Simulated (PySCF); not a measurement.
Gas-phase reaction: 4 S2 + 2 BH3 = 2 BS + 3 H2S2

Computed with PySCF and rigid-rotor harmonic-oscillator thermochemistry at 1 bar. † marks an energy on the PBE0/def2-TZVP geometry and frequencies; other levels use their own. MP2 freezes the core. 6-31G* has spherical d functions here. Open shells (unrestricted): S2 (multiplicity 3), BS (multiplicity 2); the rest are closed-shell singlets. B3LYP is the form with VWN-RPA correlation. MP2 isn't extrapolated to the basis-set limit. Warning, spin contamination: BS (HF/def2-TZVP†, MP2/def2-TZVPP†).

```tsv
level	ΔH°(298 K), kJ
B3LYP/6-31G*	___
HF/def2-TZVP†	69
M06-2X/def2-TZVP†	___
MP2/def2-TZVPP†	-76
ωB97M-V/def2-TZVP†	___
ωB97X-V/def2-TZVP†	-50
```

Question: Some entries are withheld; supply them.

Answer: 
- B3LYP/6-31G*, ΔH°(298 K), kJ: 55
- M06-2X/def2-TZVP†, ΔH°(298 K), kJ: -68
- ωB97M-V/def2-TZVP†, ΔH°(298 K), kJ: -78
